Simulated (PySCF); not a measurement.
Gas-phase reaction: SnF2 + 3 ClF = SnCl3 + 5 F

Computed with PySCF (xtb for GFN2) and rigid-rotor harmonic-oscillator thermochemistry at 1 bar. † marks an energy on the PBE0/def2-TZVP geometry and frequencies; other levels use their own. CCSD(T) freezes the core. Open shells (unrestricted): SnCl3 (multiplicity 2), F (multiplicity 2, electronic degeneracy 6); the rest are closed-shell singlets. GFN2 has no spin-polarisation term. Spin-orbit splitting is ignored; it lowers the true energy and changes the entropy of F. Sn: scalar-relativistic def2 core potential, no spin-orbit coupling. SnCl3: computed as isolated molecules; such fragments, hydroxides, amides, oligomers or adducts are transient or little studied in the gas. CCSD(T) isn't extrapolated to the basis-set limit. The harmonic model lacks anharmonicity and excited electronic states, which grow with temperature; levels with a mode under 35 cm⁻¹ are left out. Soft modes under 120 cm⁻¹ make the harmonic entropy rough for SnCl3.

ΔH° and ΔS° at 298 K: BLYP/def2-TZVP† 937 kJ, 219 J/K; CCSD(T)/def2-SVP† 624 kJ, 219 J/K; GFN2-xTB 965 kJ, 217 J/K; HF/def2-TZVP† 69 kJ, 219 J/K.

### Question
With the heat capacities included, give log10 K (1 bar) at 500, 800, 1200, 1400, 2500 K from BLYP/def2-TZVP†, CCSD(T)/def2-SVP†, GFN2-xTB, HF/def2-TZVP†.

### Answer
| T (K) | BLYP/def2-TZVP† | CCSD(T)/def2-SVP† | GFN2-xTB | HF/def2-TZVP† |
|---|---|---|---|---|
| 500 | -86.2 | -53.5 | -89.2 | 4.4 |
| 800 | -49.2 | -28.7 | -51.1 | 7.5 |
| 1200 | -28.4 | -14.8 | -29.8 | 9.4 |
| 1400 | -22.4 | -10.8 | -23.7 | 9.9 |
| 2500 | -6.5 | 0.0 | -7.4 | 11.6 |
